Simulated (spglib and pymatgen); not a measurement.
Space group P6/mmm (No. 191); a = b = 5.025 Å, c = 8.050 Å, α = β = 90.00°, γ = 120.00°

| atom | site | symmetry | x | y | z |
|---|---|---|---|---|---|
| Ti | 1a | 6/mmm | 0.0000 | 0.0000 | 0.0000 |
| Fe | 6i | 2mm | 0.5000 | 0.5000 | 0.2484 |
| Ge | 2d | -6m2 | 0.3333 | 0.6667 | 0.5000 |
| Ge | 2c | -6m2 | 0.3333 | 0.6667 | 0.0000 |
| Ge | 2e | 6mm | 0.0000 | 0.0000 | 0.3371 |

Expand the sites to the full conventional cell.

13 atoms, in fractional coordinates:

| atom | x | y | z |
|---|---|---|---|
| Ti | 0.0000 | 0.0000 | 0.0000 |
| Fe | 0.0000 | 0.5000 | 0.2484 |
| Fe | 0.0000 | 0.5000 | 0.7516 |
| Fe | 0.5000 | 0.0000 | 0.2484 |
| Fe | 0.5000 | 0.0000 | 0.7516 |
| Fe | 0.5000 | 0.5000 | 0.2484 |
| Fe | 0.5000 | 0.5000 | 0.7516 |
| Ge | 0.3333 | 0.6667 | 0.5000 |
| Ge | 0.6667 | 0.3333 | 0.5000 |
| Ge | 0.3333 | 0.6667 | 0.0000 |
| Ge | 0.6667 | 0.3333 | 0.0000 |
| Ge | 0.0000 | 0.0000 | 0.3371 |
| Ge | 0.0000 | 0.0000 | 0.6629 |

The structure is the DFT-relaxed one (GGA, GGA+U or r2SCAN) of Materials Project entry mp-22130. (spglib and pymatgen; tolerance 0.01 Å.)
